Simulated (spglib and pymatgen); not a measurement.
Space group P4/m (No. 83); a = 5.5076 Å, b = 5.5076 Å, c = 8.0974 Å, α = 90.00°, β = 90.00°, γ = 90.00°

| atom | site | symmetry | x | y | z |
|---|---|---|---|---|---|
| Mn | 4k | m.. | 0.3098 | 0.1925 | 0.5000 |
| Mn | 4j | m.. | 0.2720 | 0.2433 | 0.0000 |
| Mn | 2h | 4.. | 0.5000 | 0.5000 | 0.2433 |
| Mn | 2g | 4.. | 0.0000 | 0.0000 | 0.2476 |
| Ge | 4i | 2.. | 0.0000 | 0.5000 | 0.2320 |
| N | 1b | 4/m.. | 0.0000 | 0.0000 | 0.5000 |
| N | 1a | 4/m.. | 0.0000 | 0.0000 | 0.0000 |
| N | 1d | 4/m.. | 0.5000 | 0.5000 | 0.5000 |

Question: What layers does a cut along (101) meet, and what is the surface unit cell?

Answer: Surface mesh 5.508 Å × 9.793 Å, angle 90.0°, area 53.94 Å². The stacking repeats (up to a lateral shift) every 4.554 Å. Layers (atoms within 0.1 Å grouped), per mesh:

```tsv
layer	height (Å)	atoms	gap to next (Å)
1	0.00	N	0.88
2	0.88	Mn	0.25
3	1.12	Mn4 Ge2	0.29
4	1.41	Mn	0.87
5	2.28	N2	0.87
6	3.14	Mn	0.29
7	3.43	Ge2 Mn4	0.25
8	3.68	Mn	0.88
```

Structure: Materials Project mp-1222504, relaxed with DFT. (spglib and pymatgen; tolerance 0.01 Å.)
